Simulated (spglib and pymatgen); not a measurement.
Consider the following.

```cif
data_F4FeRb
_chemical_formula_sum 'Rb1 Fe1 F4'
_space_group_name_H-M_alt 'P 1'
_space_group_IT_number 1
_cell_length_a 3.89406
_cell_length_b 3.89406
_cell_length_c 6.37808
_cell_angle_alpha 90.000
_cell_angle_beta 90.000
_cell_angle_gamma 90.000
loop_
_space_group_symop_operation_xyz
  'x, y, z'
loop_
_atom_site_label
_atom_site_type_symbol
_atom_site_fract_x
_atom_site_fract_y
_atom_site_fract_z
_atom_site_occupancy
Rb1 Rb 0.00000 0.00000 0.00000 1
Fe1 Fe 0.50000 0.50000 0.50000 1
F1 F 0.50000 0.50000 0.79595 1
F2 F 0.50000 0.50000 0.20405 1
F3 F 0.50000 0.00000 0.50000 1
F4 F 0.00000 0.50000 0.50000 1
```

Q: What is the symmetry of this crystal? Give space group, standard cell and sites.

A: Tetragonal, point group 4/mmm, Pearson symbol tP6; the primitive cell holds 6 atoms. Sites, in one of the equivalent choices of origin:

Space group P4/mmm (No. 123); a = b = 3.8941 Å, c = 6.3781 Å, α = β = γ = 90.00°

```csv
atom,site,symmetry,x,y,z
Rb,1a,4/mmm,0.0000,0.0000,0.0000
Fe,1d,4/mmm,0.5000,0.5000,0.5000
F,2h,4mm,0.5000,0.5000,0.2040
F,2e,mmm.,0.0000,0.5000,0.5000
```

The structure is the DFT-relaxed one (GGA, GGA+U or r2SCAN) of Materials Project entry mp-556646. (spglib and pymatgen; tolerance 0.01 Å.)
